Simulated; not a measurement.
A geometry optimisation was started from the structure below. [SiH(Me)3]+ (intended: bonds 9 C–H, 3 C–Si, 1 H–Si), all coordinates scaled by 0.88.

```xyz
14

Si     0.0536     0.1979     0.4097
C     -0.8202     1.2181    -0.5910
C      1.5573    -0.0975    -0.2666
C     -0.7717    -1.2480     0.5939
H      0.2056     0.7587     1.5707
H     -0.9507     0.8343    -1.4571
H     -1.6836     1.4055    -0.2271
H     -0.3720     2.0534    -0.7118
H      2.0788    -0.6766     0.2863
H      1.4816    -0.5115    -1.1253
H      2.0516     0.7123    -0.3811
H     -0.9009    -1.6885    -0.2449
H     -1.6342    -1.1085     0.9808
H     -0.2952    -1.8495     1.1635
```
Charge +1, spin multiplicity 2.

Problem. Does this structure survive relaxation with PBE/def2-TZVP, unrestricted, and what comes out?

Solution. After 17 energy evaluations the energy has fallen by 163.2 kcal/mol and the intended bonds are there. The end point (Cs): minimum.

Final geometry:
```xyz
14

Si     0.1810     0.0575     0.5662
C     -0.9742     1.4202    -0.7369
C      1.7800    -0.0620    -0.3547
C     -0.9440    -1.4076     0.6516
H      0.1874     0.9420     1.7664
H     -1.0282     0.8376    -1.6609
H     -1.8770     1.4820    -0.1210
H     -0.2832     2.2688    -0.7102
H      2.4381    -0.6839     0.2869
H      1.6857    -0.5667    -1.3253
H      2.2737     0.9109    -0.4791
H     -1.0593    -1.9236    -0.3107
H     -1.9288    -1.1648     1.0726
H     -0.4512    -2.1104     1.3550
```

At the end point <S²> = 0.75. Bonds are judged by distance (1.2 times the sum of covalent radii, 1.32 for bridging hydrogen, 1.5 where pieces are held stiffly; atoms across a flat four-ring of two O, N, S or halogen bridges, and doubly bridged s-block atoms, are not joined).
